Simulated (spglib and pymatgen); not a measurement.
```yaml
crystal:
  lattice:
    - [7.58093, 0.00000, 0.00000]
    - [-3.79047, 6.56528, 0.00000]
    - [0.00000, 0.00000, 4.05515]
  atoms:
    - { symbol: Nd, position: [0.58966, 0.00000, 0.50000] }
    - { symbol: Nd, position: [0.41034, 0.41034, 0.50000] }
    - { symbol: Nd, position: [0.00000, 0.58966, 0.50000] }
    - { symbol: In, position: [0.24989, 0.00000, 0.00000] }
    - { symbol: In, position: [0.75011, 0.75011, 0.00000] }
    - { symbol: In, position: [0.00000, 0.24989, 0.00000] }
    - { symbol: Rh, position: [0.00000, 0.00000, 0.50000] }
    - { symbol: Rh, position: [0.33333, 0.66667, 0.00000] }
    - { symbol: Rh, position: [0.66667, 0.33333, 0.00000] }
```

Task: Compute the reciprocal basis b1, b2, b3 (a_i·b_j = 2π δ_ij).

Result: rows in 1/Å:
```
0.8288  0.4785  0.0000
0.0000  0.9570  0.0000
0.0000  0.0000  1.5494
```

Zone volume 1.229 Å⁻³.

Task: How many irreducible k-points remain of a Γ-centred 6×6×8 mesh, with time reversal?

Result: 35 of 288.

Task: Give a standard band path and its points in this reciprocal basis.

Result: This is not unique; one that fits is the path of Hinuma et al. (seekpath, lattice type hP2): Γ–M, M–K, K–Γ, Γ–A, A–L, L–H, H–A, L–M, H–K.

| point | k1 | k2 | k3 |
|---|---|---|---|
| Γ | 0.0000 | 0.0000 | 0.0000 |
| M | 0.5000 | 0.0000 | 0.0000 |
| K | 0.3333 | 0.3333 | 0.0000 |
| A | 0.0000 | 0.0000 | 0.5000 |
| L | 0.5000 | 0.0000 | 0.5000 |
| H | 0.3333 | 0.3333 | 0.5000 |

Structure: Materials Project mp-31330, relaxed with DFT. (spglib and pymatgen; tolerance 0.01 Å.)
